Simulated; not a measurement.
How far to go with the k-point mesh: Li2NiO2 (P3m1, 5 atoms in the cell)

```
Li2NiO2
1.0
    3.10547     0.00000     0.00000
   -1.55273     2.68942     0.00000
    0.00000     0.00000     5.01362
Li Ni O
2 1 2
Direct
  0.33333   0.66667   0.86774
  0.66667   0.33333   0.14223
  0.00000   0.00000   0.50000
  0.66667   0.33333   0.73403
  0.33333   0.66667   0.26597
```
Moments meant for the start (each program seeds them in its own way; μB, in the order of the atoms Li Li Ni O O): 0.0 0.0 2.0 0.0 0.0.

Method: LDA (PW92), default PAW files made with PBE (plane waves).

Base settings: basis.ecutwfc = 420 eV; kpoints.mp_grid.grid = 9 9 5; hamiltonian.xc = lda; hamiltonian.pseudopotentials = {kind: paw} (the program's default PAW files); magnetization.spin_polarized = true; scf.occupations.method = fermi_dirac; scf.occupations.width = 0.02 eV.

The second cell is the first with its lattice scaled by 0.98.

Only quantities that move along the ladder and can be compared are tabulated.

The count of work is k-points × plane waves × bands × iterations; it is no time. Core times come from one kind of shared machine, to one figure; runs under 30 s give none.

The starting cell comes from a database of computed structures (which also holds hypothetical and non-ambient phases and stackings), without a prior relaxation at this level. Its lattice was rescaled by up to half a per cent. One atom was moved a little off its site on purpose. With one magnetic atom in the cell only a parallel order is possible. In the base run, with a pressure of about -10 GPa the cell is away from its equilibrium volume at this level. The program's pressure includes its estimate of the finite-basis (Pulay) stress.

| kpoints.mp_grid.grid | free energy less the last step's (meV/atom) | energy of the compressed cell less the first (meV/atom) | pressure (GPa) | largest difference of a force vector from the last step's (eV/Å) | gap on the mesh (eV) | count of work / last | core time / last (rough) |
|---|---|---|---|---|---|---|---|
| 2 2 1 | 32.44 | -20.01 | -10.49 | 0.216 | 1.302 | 0.0024 | – |
| 3 3 2 | 1.19 | -18.53 | -9.79 | 0.021 | 1.078 | 0.0073 | – |
| 4 4 2 | 0.21 | -18.12 | -9.70 | 0.004 | 0.941 | 0.0089 | – |
| 4 4 3 | 0.21 | -18.30 | -9.70 | 0.004 | 0.884 | 0.010 | – |
| 5 5 3 | 0.15 | -18.50 | -9.70 | 0.001 | 0.996 | 0.015 | – |
| 6 6 3 | 0.10 | -18.44 | -9.70 | 0.000 | 0.941 | 0.021 | – |
| 6 6 4 | 0.02 | -18.35 | -9.70 | 0.000 | 0.886 | 0.029 | – |
| 7 7 4 | 0.00 | -18.39 | -9.70 | 0.000 | 0.864 | 0.031 | – |
| 8 8 4 | -0.04 | -18.32 | -9.70 | 0.000 | 0.902 | 0.042 | – |
| 9 9 5 | -0.01 | -18.34 | -9.70 | 0.000 | 0.894 | 0.060 | – |
| 10 10 5 | 0.00 | -18.33 | -9.70 | 0.000 | 0.880 | 0.065 | – |
| 11 11 6 | 0.02 | -18.35 | -9.70 | 0.000 | 0.870 | 0.094 | 0.1 |
| 12 12 6 | 0.01 | -18.34 | -9.70 | 0.000 | 0.868 | 0.11 | – |
| 13 13 7 | -0.01 | -18.33 | -9.70 | 0.000 | 0.872 | 0.14 | 0.1 |
| 14 14 8 | 0.01 | -18.34 | -9.70 | 0.000 | 0.858 | 0.19 | 0.2 |
| 16 16 9 | 0.01 | -18.34 | -9.70 | 0.000 | 0.860 | 0.26 | 0.2 |
| 17 17 10 | 0.00 | -18.34 | -9.70 | 0.000 | 0.861 | 0.33 | 0.3 |
| 19 19 11 | 0.00 | -18.33 | -9.70 | 0.000 | 0.862 | 0.44 | 0.3 |
| 21 21 12 | 0.00 | -18.33 | -9.70 | 0.000 | 0.854 | 0.58 | 0.5 |
| 24 24 13 | 0.00 | -18.33 | -9.70 | 0.000 | 0.856 | 0.80 | 0.5 |
| 26 26 14 | 0.00 | -18.33 | -9.70 | 0.000 | 0.852 | 1.0 | 1 |

Coarsest kpoints.mp_grid.grid that holds the energy of the compressed cell less the first within 0.5 meV/atom of the last step, with all finer ones: 3 3 2, at 0.0073 of the last step's count of work; the step before is off by 1.7 meV/atom.

Coarsest kpoints.mp_grid.grid that holds the forces within 0.005 eV/Å of the last step, with all finer ones: 4 4 2, at 0.0089 of the last step's count of work; the step before is off by 0.021 eV/Å.

The energy difference between the two cells stays within 1 meV/atom of the last step's from 3 3 2 on, the total only from 4 4 2 on: much of the error is common to both cells and cancels.

The gap on the mesh jumps up and down from mesh to mesh; it is no smooth measure of convergence.

Keys are those of the program.
